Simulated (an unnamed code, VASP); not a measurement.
# Ba2P in two plane-wave programs, part 2 of 2

Wanted: the spread between two codes on one cell, functional and k mesh. Of the first pair: The structure shown is the start of the unnamed-code relaxation below; VASP solves that cell, so the two are compared at the walk's first step.

VASP 6.6.1 and the unnamed code.

So far: Set-up; the unnamed code: relaxation, PBE; VASP: single point, PBE, start cell, pair 1.

**3. VASP: single point, PBE, start cell, pair 1 (continued)**

Level of this step: PBE; plane waves and PAW (Ba_sv, P) (VASP).

Numbers of over 12 decimals in the logs are rounded to 6 here.

OUTCAR, selected parts (step 3):

```text
ion  position               nearest neighbor table
   1  0.333  0.333  0.368-   3 2.95   3 2.95   3 2.95   2 4.04   2 4.04   2 4.04
   2  0.667  0.667  0.262-   3 2.95   3 2.95   3 2.95   1 4.04   1 4.04   1 4.04
   3  0.000  0.000  0.315-   1 2.95   2 2.95   2 2.95   1 2.95   1 2.95   2 2.95

  LATTYP: Found a hexagonal cell.
 ALAT       =     4.2895578277
 C/A-ratio  =     7.0369754210

 Subroutine GETGRP returns: Found 12 space group operations
 (whereof  6 operations were pure point group operations)

The static configuration has the point symmetry C_3v.
 The point group associated with its full space group is D_3d.

 Found      8 irreducible k-points:

   k-points           NKPTS =      8   k-points in BZ     NKDIM =      8   number of bands    NBANDS=     18

   dimension x,y,z NGX =    28 NGY =   28 NGZ =  200
   dimension x,y,z NGXF=    56 NGYF=   56 NGZF=  400

   ENCUT  =  400.0 eV  29.40 Ry    5.42 a.u.   7.00  7.00 49.22*2*pi/ulx,y,z

   NELECT =      25.0000    total number of electrons

 k-points in reciprocal lattice and weights: Automatic mesh
   0.00000000  0.00000000  0.00000000       0.020
   0.14285714  0.00000000  0.00000000       0.122
   0.28571429  0.00000000  0.00000000       0.122
   0.42857143 -0.00000000  0.00000000       0.122
   0.28571429  0.14285714  0.00000000       0.122
   0.42857143  0.14285714  0.00000000       0.245
  -0.42857143  0.14285714  0.00000000       0.122
  -0.42857143  0.28571429  0.00000000       0.122

 dipolmoment           0.000000      0.000000     -0.000004 electrons x Angstroem

 average (electrostatic) potential at core
       1 -41.4241       2 -41.4241       3 -88.7291

 E-fermi :  -1.1373

 k-point     1 :       0.0000    0.0000    0.0000
  band No.  band energies     occupation
    ...
     10      -4.3809      2.00000
     11      -3.1439      2.00000
     12      -3.1439      2.00000
     13      -1.6980      1.99997
     14      -1.2295      1.72676
     15      -0.0049      0.00000
     16       0.4665      0.00000
     17       0.4665      0.00000
     18       1.1037      0.00000

 k-point     2 :       0.1429    0.0000    0.0000
  band No.  band energies     occupation
    ...
     10      -4.0814      2.00000
     11      -3.4021      2.00000
     12      -3.0662      2.00000
     13      -1.3235      1.95283
     14      -1.1661      1.28028
     15      -0.2084      0.00000
     16       0.2118      0.00000
     17       0.7681      0.00000
     18       0.9358      0.00000

 k-point     3 :       0.2857    0.0000    0.0000
  band No.  band energies     occupation
    ...
      9      -9.9035      2.00000
     10      -3.8556      2.00000
     11      -3.2145      2.00000
     12      -2.9452      2.00000
     13      -1.1098      0.73140
     14      -0.9974      0.11488
     15      -0.5421      0.00001
     16       0.5707      0.00000
     17       0.9581      0.00000
     18       1.4751      0.00000

  Total        5.6744176      5.6744170      5.1076122     -0.0000000     -0.0000000      0.0000000
  in kB       18.9006883     18.9006862     17.0127390     -0.0000000     -0.0000000      0.0000000
  external PRESSURE =      18.2713712 kB  Pullay stress =       0.0000000 kB

  energy-cutoff  :      400.00
  volume of cell :      481.01
      direct lattice vectors                 reciprocal lattice vectors
     4.289558000  0.000000000  0.000000000     0.233124252 -0.134594357  0.000000000
     2.144779000  3.714866000  0.000000000     0.000000000  0.269188714  0.000000000
     0.000000000  0.000000000 30.185513000     0.000000000  0.000000000  0.033128475

 POSITION                                       TOTAL-FORCE (eV/Angst)
 -----------------------------------------------------------------------------------
      2.14478      1.23829     11.09579         0.000000      0.000000      1.602496
      4.28956      2.47658      7.90303        -0.000000      0.000000     -1.602496
      0.00000      0.00000      9.49941         0.000000      0.000000      0.000000
 -----------------------------------------------------------------------------------
    total drift:                               -0.000000     -0.000562     -0.000037

  FREE ENERGIE OF THE ION-ELECTRON SYSTEM (eV)
  ---------------------------------------------------
  free  energy   TOTEN  =       -10.6289712304 eV

  energy  without entropy=      -10.5904778007  energy(sigma->0) =      -10.60972452

 vacuum level on the upper side and lower side of the slab         1.528         1.528

 total charge
# of ion       s       p       d       tot
------------------------------------------
    1        2.042   5.554   0.495   8.091
    2        2.042   5.554   0.495   8.091
    3        1.050   1.556   0.000   2.606
--------------------------------------------------
tot          5.134  12.663   0.990  18.788

[... 3 further parts left out ...]
```

This run has no spin polarisation. Its electron count is odd, so without a moment it is a metal by construction. Harder data sets than Ba_sv exist (the GW ones), and pressures, volumes and forces can shift noticeably with them.

**4. Differences**

Known differences besides the potentials themselves: the unnamed code cuts the interaction across the vacuum, VASP repeats the sheet with a dipole correction (LDIPOL); the cutoff is 420 eV in the unnamed code and 400 eV in VASP. Total energies have different zeros and are not compared.

Forces (eV/Å; atoms numbered as in POSCAR):

| atom | unnamed code x, y, z | VASP x, y, z |
| --- | --- | --- |
| Ba1 | 0.000, 0.000, 1.453 | 0.000, 0.000, 1.602 |
| Ba2 | 0.000, 0.000, -1.453 | 0.000, 0.000, -1.602 |
| P3 | 0.000, 0.000, 0.000 | 0.000, 0.000, 0.000 |

The forces differ by 71 meV/Å r.m.s., which is 9.3 % of the r.m.s. force of 0.755 eV/Å (both taken over all components). Where the cell holds vacuum, a pressure given here is an average over it and none of the material.

**5. The unnamed code: relaxation, PBE**

This run makes the geometry at which the two programs are then compared.

The structure compared here is the end of the unnamed-code relaxation.

This is the run of step 2 again, met here at its other cell.

**6. VASP: single point, PBE, relaxed cell, pair 2**

The same cell, functional, mesh and smearing now go to VASP, with its own data sets.

The input, INCAR:

```
SYSTEM = Ba2P
PREC = Accurate
ENCUT = 400
EDIFF = 1E-06
NELM = 120
ISMEAR = -1
SIGMA = 0.05
LREAL = .FALSE.
ALGO = Normal
GGA = PE
NBANDS = 18
LORBIT = 11
LWAVE = .FALSE.
LCHARG = .FALSE.
ISIF = 2
LDIPOL = .TRUE.
IDIPOL = 3
DIPOL = 0.5 0.5 0.315
LVHAR = .TRUE.
LASPH = .TRUE.
GGA_COMPAT = .FALSE.
NELMDL = -8
```

The input, POSCAR:

```
Ba2P
1.0
    4.6181140627      0.0000000000      0.0000000000
    2.3090570313      3.9994040958      0.0000000000
    0.0000000000      0.0000000000     30.1855126895
Ba P
2 1
Direct
    0.3333333333      0.3333333333      0.3710689177
    0.6666666667      0.6666666667      0.2583330307
    0.0000000000      0.0000000000      0.3147009742
```

The input, KPOINTS:

```
Automatic mesh
0
Gamma
7 7 1
0 0 0
```

The projector-augmented-wave data sets are Ba_sv and P (PBE family, release 64).

On the command line:

```bash
$ mpirun -np 1 vasp_std
```

What it wrote:

```text
[... set-up lines as in an earlier step ...]
 entering main loop
       N       E                     dE             d eps       ncg     rms          rms(c)
DAV:   1     0.199083144083E+03    0.19908E+03   -0.74632E+03   336   0.742E+02
DAV:   2     0.139230662906E+02   -0.18516E+03   -0.18239E+03   402   0.182E+02
DAV:   3    -0.126282099745E+02   -0.26551E+02   -0.26480E+02   316   0.796E+01
DAV:   4    -0.144658713319E+02   -0.18377E+01   -0.18347E+01   528   0.179E+01
[...]
DAV:  21    -0.112082576175E+02   -0.31442E-05   -0.99291E-07   260   0.288E-03    0.612E-04
DAV:  22    -0.112082605271E+02   -0.29096E-05   -0.76617E-07   288   0.215E-03    0.451E-04
DAV:  23    -0.112082605375E+02   -0.10447E-07   -0.28104E-07   230   0.111E-03
   1 F= -.11208261E+02 E0= -.11187668E+02  d E =-.411845E-01
```

Parts of OUTCAR (step 6):

```text
  Total        0.2915483      0.2915483      0.2182231     -0.0000000      0.0000000      0.0000000
  in kB        0.8378428      0.8378428      0.6271232     -0.0000000      0.0000000      0.0000000
  external PRESSURE =       0.7676029 kB  Pullay stress =       0.0000000 kB

 POSITION                                       TOTAL-FORCE (eV/Angst)
 -----------------------------------------------------------------------------------
      2.30906      1.33313     11.20091         0.000000      0.000000      0.067046
      4.61811      2.66627      7.79791        -0.000000     -0.000000     -0.067046
      0.00000      0.00000      9.49941        -0.000000      0.000000     -0.000000
 -----------------------------------------------------------------------------------
    total drift:                               -0.000000     -0.000000     -0.000045

  FREE ENERGIE OF THE ION-ELECTRON SYSTEM (eV)
  ---------------------------------------------------
  free  energy   TOTEN  =       -11.2082605375 eV

  energy  without entropy=      -11.1670760121  energy(sigma->0) =      -11.18766827

[... 1 part as in an earlier step ...]

[... 2 further parts left out ...]
[key lines of the parts left out:]
E-fermi :  -1.3156
```

**7. Differences**

Forces (eV/Å; atoms numbered as in POSCAR):

| atom | unnamed code x, y, z | VASP x, y, z |
| --- | --- | --- |
| Ba1 | 0.000, 0.000, -0.011 | 0.000, 0.000, 0.067 |
| Ba2 | 0.000, 0.000, 0.011 | 0.000, 0.000, -0.067 |
| P3 | 0.000, 0.000, 0.000 | 0.000, 0.000, 0.000 |

The forces differ by 37 meV/Å r.m.s., where the r.m.s. force is 0.005 eV/Å in the unnamed code and 0.032 eV/Å in VASP: the atoms lie near their places of rest in the unnamed code, so a percentage would say little (all taken over all components). Where the cell holds vacuum, a pressure given here is an average over it and none of the material.

**8. Outcome**

| Property | Result |
| --- | --- |
| r.m.s. force difference (single point, PBE, start cell, pair 1) | 9.3 % of the r.m.s. force |
| r.m.s. force difference (single point, PBE, relaxed cell, pair 2) | 37 meV/Å |

What this shows: The r.m.s. force difference is 9.3 % of the r.m.s. force (single point, PBE, start cell, pair 1), beyond the 3 % picked in this series as the mark of a large difference. What causes the difference of the single point, PBE, start cell, pair 1 pair stays open here. What causes the difference of the single point, PBE, relaxed cell, pair 2 pair stays open here. Such differences can come from data sets, numerical settings and the points named under the comparisons, not from the functional's error against experiment.

[Lines on the potential files, build, host, timing and source positions are cut from VASP's logs without a mark.]

[Logs are printed without paths, hosts, clocks, repeated set-up lines and the standing remarks that a program may print on its own settings, such as how far it seeks lower states.]

[Hosts, paths, dates, database ids (printed as entryN), source tags and the programs' standing remarks are cut or masked in the printed files.]

[VASP runs that did not converge can be left out without a line of their own.]
